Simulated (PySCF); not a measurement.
Gas-phase reaction: (CH3)2SiCl2 + C3H8 → CH3SiHCl2 + C4H10 (n-butane)

Energies from PySCF (xtb for GFN2), thermal terms from the rigid-rotor harmonic-oscillator model, ideal gas at 1 bar. † marks an energy on the PBE0/def2-TZVP geometry and frequencies; other levels use their own. 6-31G* has spherical d functions here. All species are closed-shell singlets.

```tsv
level	ΔH°(298 K), kJ
GFN2-xTB	___
HF/6-31G*	44
PBE/def2-TZVP†	52
PBE0/def2-TZVP	52
ωB97M-V/def2-TZVP†	___
```

### Question
Some entries are withheld; supply them.

### Answer

- GFN2-xTB, ΔH°(298 K), kJ: -33
- ωB97M-V/def2-TZVP†, ΔH°(298 K), kJ: 55
